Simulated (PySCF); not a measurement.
Gas-phase reaction: 2 TaCl₄NH₂ + 2 HCl = 2 TaCl₅ + N₂ + 3 H₂

Computed with PySCF and rigid-rotor harmonic-oscillator thermochemistry at 1 bar. † marks an energy on the PBE0/def2-TZVP geometry and frequencies. MP2 and CCSD(T) freeze the core. All species are closed-shell singlets. Ta: scalar-relativistic def2 core potential, no spin-orbit coupling. TaCl₄NH₂: computed as isolated molecules; such fragments, hydroxides, amides, oligomers or adducts are transient or little studied in the gas. MP2 isn't extrapolated to the basis-set limit. CCSD(T) isn't extrapolated to the basis-set limit.

CCSD(T)/def2-SVP† gives ΔH°(298 K) = 40 kJ.

Question: What do MP2/def2-TZVPP†, PBE/def2-TZVP†, ωB97M-V/def2-TZVP† give?

Answer: MP2/def2-TZVPP†: 49 kJ; PBE/def2-TZVP†: 58 kJ; ωB97M-V/def2-TZVP†: 69 kJ. For scale, ΔH°(298 K) is 40 kJ at this level, 69 kJ at ωB97M-V/def2-TZVP†, and runs from 13 to 158 kJ over the 16 levels computed.
